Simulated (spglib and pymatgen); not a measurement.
EuF₂: a form to analyse

```
CELL_PARAMETERS angstrom
      0.00000     2.90049     2.90049
      2.90049     0.00000     2.90049
      2.90049     2.90049     0.00000
ATOMIC_POSITIONS crystal
  Eu 0.00000 0.00000 0.00000
  F  0.75000 0.75000 0.75000
  F  0.25000 0.25000 0.25000
```

Q: Give the reciprocal lattice vectors (with 2π) and the volume of the Brillouin zone.

A: rows in 1/Å:
```
-1.0831   1.0831   1.0831
 1.0831  -1.0831   1.0831
 1.0831   1.0831  -1.0831
```

Zone volume 5.083 Å⁻³.

Q: Reduce the Γ-centred 10×10×10 Monkhorst–Pack mesh by symmetry and time reversal: how many points are left?

A: 47 of 1000.

Structure: Materials Project mp-504731, relaxed with DFT. Worked out with spglib and pymatgen to 0.01 Å.
